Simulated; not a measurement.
Complexes with N (SMILES), at minima found by a random search and relaxed with B3LYP-D3(BJ)/def2-TZVP or GFN2-xTB; rigid monomers, counterpoise for basis-set methods; #1 marks a second minimum.

Comparison levels: MP2/CBS(aug-cc-pV(D+d)Z, aug-cc-pV(T+d)Z) + ΔCCSD(T)/aug-cc-pV(D+d)Z for N ··· O[SiH3]; MP2/CBS(aug-cc-pV(T+d)Z, aug-cc-pV(Q+d)Z) + ΔCCSD(T)/aug-cc-pV(D+d)Z for [F][AlH][F] ··· N; MP2/CBS(aug-cc-pVDZ, aug-cc-pVTZ) + ΔCCSD(T)/aug-cc-pVDZ for [OH][GeH3] ··· N; MP2/CBS(aug-cc-pVTZ, aug-cc-pVQZ) + ΔCCSD(T)/aug-cc-pVDZ for BF ··· N. Frozen inner cores. CBS: X⁻³ on the correlation energy. It has limits of its own.

Computed with the unnamed code, MOPAC, PySCF, xtb. Each number belongs to the level named with it.

```
system             GFN2-xTB  MP2/6-31G* (no counterpoise)  B3LYP/6-31G*     AM1  comparison level
-----------------  --------  ----------------------------  ------------  ------  ----------------
[OH][GeH3] ··· N      -6.19                        -10.68         -8.53   -0.54               ___
[F][AlH][F] ··· N    -35.39                        -44.50        -35.30  -28.01            -40.15
N ··· O[SiH3]         -7.17                        -12.36        -10.60   -1.39               ___
BF ··· N             -31.25                        -41.04        -34.05  -39.11            -37.74
```

Task: Values are the interaction energy in kcal/mol. Some entries are withheld; supply them.

Result: 
- [OH][GeH3] ··· N, comparison level: -7.43
- N ··· O[SiH3], comparison level: -9.04
